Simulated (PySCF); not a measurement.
Gas-phase reaction: 3 MoOF₄ + 2 HCl → MoO₂Cl₂ + 2 MoF₆ + H₂O

Energies from PySCF, thermal terms from the rigid-rotor harmonic-oscillator model, ideal gas at 1 bar. † marks an energy on the PBE0/def2-TZVP geometry and frequencies. MP2 and CCSD(T) freeze the core. All species are closed-shell singlets. Mo: scalar-relativistic def2 core potential, no spin-orbit coupling. MP2 isn't extrapolated to the basis-set limit; its ΔH°(298 K) is 186.2 kJ in def2-SVP and 146.4 kJ in def2-TZVPP. CCSD(T) isn't extrapolated to the basis-set limit. The harmonic model lacks anharmonicity and excited electronic states, which grow with temperature; levels with a mode under 35 cm⁻¹ are left out. Soft modes under 120 cm⁻¹ make the harmonic entropy rough for MoOF₄, MoO₂Cl₂, MoF₆. Warning, large T1 diagnostic: MoF₆, MoO₂Cl₂, MoOF₄ (CCSD(T)/def2-SVP†).

```json
[
 {"level": "BLYP/def2-TZVP†", "ΔE electronic, kJ": "79", "ΔH°(298 K), kJ": "97", "ΔS°(298 K), J/K": "-153", "ΔG°(1800 K), kJ": "366"},
 {"level": "CCSD(T)/def2-SVP†", "ΔE electronic, kJ": "149", "ΔH°(298 K), kJ": "166", "ΔS°(298 K), J/K": "-153", "ΔG°(1800 K), kJ": "435"},
 {"level": "MP2/def2-TZVPP†", "ΔE electronic, kJ": "129", "ΔH°(298 K), kJ": "146", "ΔS°(298 K), J/K": "-153", "ΔG°(1800 K), kJ": "415"},
 {"level": "r2SCAN/def2-TZVP†", "ΔE electronic, kJ": "51", "ΔH°(298 K), kJ": "69", "ΔS°(298 K), J/K": "-153", "ΔG°(1800 K), kJ": "338"},
 {"level": "ωB97M-V/def2-TZVP†", "ΔE electronic, kJ": "98", "ΔH°(298 K), kJ": "115", "ΔS°(298 K), J/K": "-153", "ΔG°(1800 K), kJ": "384"}
]
```
ΔH° is lowest at r2SCAN/def2-TZVP† and highest at CCSD(T)/def2-SVP†. No reference value is set beside these.
